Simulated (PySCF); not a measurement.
Gas-phase reaction: 2 NbOCl3 + 2 Cl2 → 2 NbCl5 + O2

Method: PySCF energies (xtb for GFN2) plus ideal-gas RRHO corrections (1 bar). † marks an energy on the PBE0/def2-TZVP geometry and frequencies; other levels use their own. CCSD(T) freezes the core. Open shells (unrestricted): O2 (multiplicity 3); the rest are closed-shell singlets. GFN2 has no spin-polarisation term. Nb: scalar-relativistic def2 core potential, no spin-orbit coupling. CCSD(T) isn't extrapolated to the basis-set limit. The harmonic model lacks anharmonicity and excited electronic states, which grow with temperature; levels with a mode under 35 cm⁻¹ are left out. Soft modes under 120 cm⁻¹ make the harmonic entropy rough for NbOCl3, NbCl5. Warning, large T1 diagnostic: NbCl5, NbOCl3 (CCSD(T)/def2-SVP†).

ΔH° and ΔS° at 298 K: BLYP/def2-TZVP† 93 kJ, -149 J/K; CCSD(T)/def2-SVP† 54 kJ, -149 J/K; GFN2-xTB 44 kJ, -134 J/K; HF/def2-TZVP† 32 kJ, -149 J/K; M06-2X/def2-TZVP† 80 kJ, -149 J/K.

With the heat capacities included, give log10 K (1 bar) at 500, 1000, 1200, 1400, 2000 K from BLYP/def2-TZVP†, CCSD(T)/def2-SVP†, GFN2-xTB, HF/def2-TZVP†, M06-2X/def2-TZVP†.


```
T (K)  BLYP/def2-TZVP†  CCSD(T)/def2-SVP†  GFN2-xTB  HF/def2-TZVP†  M06-2X/def2-TZVP†
-----  ---------------  -----------------  --------  -------------  -----------------
500              -17.4              -13.3     -11.5          -11.0              -16.1
1000             -12.2              -10.2      -8.9           -9.0              -11.6
1200             -11.3               -9.6      -8.4           -8.7              -10.8
1400             -10.7               -9.2      -8.1           -8.4              -10.2
2000              -9.4               -8.4      -7.4           -7.8               -9.1
```
